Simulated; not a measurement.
The program is run on BBr3 (R32, 8 atoms in the cell), and the run fails. The aim is a self-consistent single point with DFT, LDA (PW92), plane waves, default PAW files made with PBE.

Cell that was meant: a = 5.9166 Å, b = 5.9166 Å, c = 5.9166 Å, α = 58.52°, β = 58.52°, γ = 58.52°.

Part of the input:

Input for the program:
```yaml
    - [-2.89189300, 1.66963600, 4.88424400]
    - [0.00000000, -3.33927000, 4.88424400]
  atoms:
    - { symbol: B, position_ang: [0.23699931, 0.23699976, 0.23700306] }
    - { symbol: B, position_ang: [0.76299994, 0.76299841, 0.76300194] }
    - { symbol: Br, position_ang: [0.42999846, 0.56999848, 0.00000000] }
    - { symbol: Br, position_ang: [-0.00000000, 0.42999796, 0.57000104] }
    - { symbol: Br, position_ang: [0.56999789, 0.00000006, 0.42999907] }
    - { symbol: Br, position_ang: [0.07000116, 0.93000031, 0.50000006] }
    - { symbol: Br, position_ang: [0.49999962, 0.06999959, 0.92999425] }
    - { symbol: Br, position_ang: [0.93000098, 0.50000069, 0.07000099] }
basis:
  ecutwfc: 30.9 Ry
kpoints:
```

Log, with long lists cut:

```
WARN dft: RAYON_NUM_THREADS=1 ignored (pool sized by the plan → 1); use --threads N
Pseudopotentials: kind: paw
Pseudopotential: B, paw, valence charge 3
Pseudopotential: Br, paw, valence charge 7
Error: SCF: the overlap matrix is not positive definite, so this SCF or pass stopped before solving anything: energies and bands computed with it would not be physical. With PAW pseudopotential files every eigenvalue of that matrix must be above 0; at 63 of 63 k-points the lowest is not, and the worst, at k-point 50 (counted from zero), is -1.3e-1 (as computed, with no allowance for rounding). The cause is the files, the structure or the cutoff, not the eigensolver. Where the projector spheres of two atoms overlap (a projector without an augmentation charge has none), move the closest atoms apart or use files with smaller projector spheres; norm-conserving files [...]
```

Task: Read the log: what does the program object to, and what is the fix?

Result: The fault is this: fractional positions typed under position_ang; here the program stops on it instead of giving results. To fix it, make label and numbers agree, by changing either. The program stopped before any SCF iteration.

An input that runs soundly differs in these lines (not the only fix; some lines may just follow from the change or write a value another way):
```diff
-    - { symbol: B, position_ang: [0.23699931, 0.23699976, 0.23700306] }
-    - { symbol: B, position_ang: [0.76299994, 0.76299841, 0.76300194] }
-    - { symbol: Br, position_ang: [0.42999846, 0.56999848, 0.00000000] }
-    - { symbol: Br, position_ang: [-0.00000000, 0.42999796, 0.57000104] }
-    - { symbol: Br, position_ang: [0.56999789, 0.00000006, 0.42999907] }
-    - { symbol: Br, position_ang: [0.07000116, 0.93000031, 0.50000006] }
-    - { symbol: Br, position_ang: [0.49999962, 0.06999959, 0.92999425] }
-    - { symbol: Br, position_ang: [0.93000098, 0.50000069, 0.07000099] }
+    - { symbol: B, position_ang: [0.00000000, 0.00000047, 3.47269748] }
+    - { symbol: B, position_ang: [0.00000000, 0.00000153, 11.18003452] }
+    - { symbol: Br, position_ang: [-0.40486502, 1.66963600, 4.88424400] }
+    - { symbol: Br, position_ang: [-1.24351399, -1.18544042, 4.88424400] }
+    - { symbol: Br, position_ang: [1.64837901, -0.48419358, 4.88424400] }
+    - { symbol: Br, position_ang: [-2.48702798, 0.00000100, 7.32636600] }
+    - { symbol: Br, position_ang: [1.24351399, -2.15382858, 7.32636600] }
+    - { symbol: Br, position_ang: [1.24351399, 2.15383058, 7.32636600] }
```

With that input, the run converged in 7 iterations: free energy E − TS (on the zero of these files) -16456.7084 eV; pressure 24.67 GPa; largest force (vector length) 2.108 eV/Å (DFT, LDA (PW92), plane waves, default PAW files made with PBE).

On the sound input: the starting cell was generated: these elements placed on a structure prototype, without a prior relaxation; it need not be a known phase or ordering of this composition. Its lattice was rescaled by a random factor within 2.5 % of one. With a pressure of about 25 GPa the cell is away from its equilibrium volume at this level. Forces in this geometry exceed 1 eV/Å. The program's pressure includes its estimate of the finite-basis (Pulay) stress. A gap is left out here, as mesh or smearing make it unsure.
